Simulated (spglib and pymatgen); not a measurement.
```cif
data_H8Fe2Na4O20S4
_chemical_formula_sum 'Na4 Fe2 H8 S4 O20'
_space_group_name_H-M_alt 'P21/c'
_space_group_IT_number 14
_space_group_name_Hall '-P 2ybc'
_cell_length_a 5.81428
_cell_length_b 13.26185
_cell_length_c 5.55047
_cell_angle_alpha 90.000
_cell_angle_beta 106.512
_cell_angle_gamma 90.000
loop_
_atom_site_label
_atom_site_type_symbol
_atom_site_symmetry_multiplicity
_atom_site_Wyckoff_symbol
_atom_site_fract_x
_atom_site_fract_y
_atom_site_fract_z
_atom_site_occupancy
Na1 Na 4 e 0.42250 0.38200 0.24030 1
Fe1 Fe 2 a 0.00000 0.00000 0.00000 1
H1 H 4 e 0.09030 0.20130 0.00670 1
H2 H 4 e 0.32420 0.15030 0.18260 1
S1 S 4 e 0.22290 0.61720 0.07550 1
O1 O 4 e 0.00650 0.17250 0.48470 1
O2 O 4 e 0.73910 0.05850 0.18250 1
O3 O 4 e 0.77240 0.45650 0.12960 1
O4 O 4 e 0.56990 0.18720 0.39620 1
O5 O 4 e 0.18830 0.13870 0.02690 1
```

**Question.** Describe the stacking of atomic layers parallel to (100) and the surface mesh of an ideal cut.

**Answer.** Surface mesh 5.550 Å × 13.262 Å, angle 90.0°, area 73.61 Å². The stacking repeats (up to a lateral shift) every 5.575 Å. Layers (atoms within 0.1 Å grouped), per mesh:

| layer | height (Å) | atoms | gap to next (Å) |
|---|---|---|---|
| 1 | 0.02 | O2 Na2 | 0.57 |
| 2 | 0.59 | H2 | 0.35 |
| 3 | 0.94 | O2 | 0.20 |
| 4 | 1.14 | O2 S2 | 0.21 |
| 5 | 1.35 | O2 | 0.55 |
| 6 | 1.89 | H2 | 0.50 |
| 7 | 2.40 | O4 Fe2 | 0.50 |
| 8 | 2.90 | H2 | 0.55 |
| 9 | 3.45 | O2 | 0.21 |
| 10 | 3.65 | S2 O2 | 0.20 |
| 11 | 3.85 | O2 | 0.35 |
| 12 | 4.20 | H2 | 0.57 |
| 13 | 4.77 | Na2 O2 | 0.82 |

Structure: Materials Project mp-1195527, relaxed with DFT. Worked out with spglib and pymatgen to 0.01 Å.
